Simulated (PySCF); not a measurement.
H4BeOSeSi (SMILES [SiH3][O][Be][SeH]), singlet, geometry from GFN2-xTB (such geometries of metal compounds can be far from the true shape), atoms displaced at random by about 0.08 Å a coordinate; TPSS/STO-3G, gradient (PySCF).

The PySCF input:
```python
from pyscf import gto, scf, dft

mol = gto.Mole()
mol.atom = '''
    Be   -0.04431025    0.06787983   -0.20315683
    Se    0.68593313    0.76352055    1.60614170
    H     1.89780347    0.20091824    1.89714085
    O    -0.50395784   -0.58021479   -1.25553181
    Si   -1.11824592   -1.32494786   -2.57654925
    H    -2.54496425   -1.63522382   -2.33569502
    H    -0.22078709   -2.48203235   -2.79081088
    H    -0.75874099   -0.46424532   -3.75079276
'''
mol.basis = 'sto-3g'
mol.verbose = 4
mol.build()

mf = dft.RKS(mol)
mf.xc = 'tpss'
mf.kernel()
g = mf.nuc_grad_method()
g.grid_response = True
grad = g.kernel()
```

Output, abridged:

```
PySCF version 2.14.0

[INPUT] verbose = 4
[INPUT] num. atoms = 8
[INPUT] num. electrons = 64
[INPUT] charge = 0
[INPUT] spin (= nelec alpha-beta = 2S) = 0
[INPUT] symmetry False subgroup None
[INPUT] Mole.unit = angstrom
[INPUT] Symbol           X                Y                Z      unit          X                Y                Z       unit  Magmom
[...]
nuclear repulsion = 235.254936987417
number of shells = 23
number of NR pGTOs = 123
number of NR cGTOs = 41
basis = sto-3g
ecp = {}

******** <class 'pyscf.dft.rks.RKS'> ********
method = RKS
initial guess = minao
damping factor = 0
level_shift factor = 0
DIIS = <class 'pyscf.scf.diis.CDIIS'>
diis_start_cycle = 1
diis_space = 8
diis_damp = 0
SCF conv_tol = 1e-09
SCF conv_tol_grad = None
SCF max_cycles = 50
direct_scf = True
direct_scf_tol = 1e-13
XC library pyscf.dft.libxc version 7.1.2
    S. Lehtola, C. Steigemann, M. J. T. Oliveira, and M. A. L. Marques,  SoftwareX 7, 1–5 (2018)
XC functionals = tpss
    J. Tao, J. P. Perdew, V. N. Staroverov, and G. E. Scuseria,  Phys. Rev. Lett. 91, 146401 (2003)
    J. P. Perdew, J. Tao, V. N. Staroverov, and G. E. Scuseria,  J. Chem. Phys. 120, 6898 (2004)
    J. Tao, J. P. Perdew, V. N. Staroverov, and G. E. Scuseria,  Phys. Rev. Lett. 91, 146401 (2003)
    J. P. Perdew, J. Tao, V. N. Staroverov, and G. E. Scuseria,  J. Chem. Phys. 120, 6898 (2004)
radial grids:
    Treutler-Ahlrichs [JCP 102, 346 (1995); DOI:10.1063/1.469408] (M4) radial grids

becke partition: Becke, JCP 88, 2547 (1988); DOI:10.1063/1.454033
pruning grids: <function nwchem_prune>
grids dens level: 3
symmetrized grids: False
atomic radii adjust function: <function treutler_atomic_radii_adjust>
small_rho_cutoff = 0
Set gradient conv threshold to 3.16228e-05
Initial guess from minao.
tot grids = 106640
init E= -2749.31399166319
[...]
cycle= 1 E= -2752.05701455813  delta_E= -2.74  |g|= 0.748  |ddm|= 3.63
[...]
cycle= 2 E= -2751.27461407305  delta_E= 0.782  |g|= 1.99  |ddm|= 2.99
[...]
cycle= 3 E= -2752.24417381682  delta_E= -0.97  |g|= 0.265  |ddm|=    2
[...]
cycle= 4 E= -2752.27571167351  delta_E= -0.0315  |g|= 0.0898  |ddm|= 0.707
[...]
cycle= 5 E= -2752.27872498824  delta_E= -0.00301  |g|= 0.0208  |ddm|= 0.166
[...]
cycle= 6 E= -2752.27888465852  delta_E= -0.00016  |g|= 0.002  |ddm|= 0.0327
[...]
cycle= 7 E= -2752.2788867051  delta_E= -2.05e-06  |g|= 0.000477  |ddm|= 0.00561
[...]
cycle= 8 E= -2752.27888679644  delta_E= -9.13e-08  |g|= 8.13e-05  |ddm|= 0.000863
[...]
cycle= 9 E= -2752.27888679972  delta_E= -3.28e-09  |g|= 4.09e-06  |ddm|= 0.000191
[...]
cycle= 10 E= -2752.27888679971  delta_E= 5.46e-12  |g|= 5.15e-07  |ddm|= 1.07e-05
[...]
Extra cycle  E= -2752.27888679971  delta_E= 5.46e-12  |g|= 6.9e-07  |ddm|= 1.96e-06
converged SCF energy = -2752.27888679971

******** <class 'pyscf.grad.rks.Gradients'> for <class 'pyscf.dft.rks.RKS'> ********
unit = Eh/Bohr
grid_response = True
--------------- RKS gradients ---------------
         x                y                z
0 Be    -0.0345247167    -0.0107886193    -0.0505213775
1 Se     0.0698554546    -0.0290820935     0.0240386323
2 H    -0.0481226225     0.0305480243     0.0026124801
3 O     0.0030371478    -0.0102502134    -0.0105962081
4 Si    -0.0119819348     0.0163763312     0.0474637716
5 H    -0.0132786881    -0.0026633299     0.0068771626
6 H     0.0171853794    -0.0025570729    -0.0044487887
7 H     0.0178299802     0.0084169735    -0.0154256724
----------------------------------------------
```
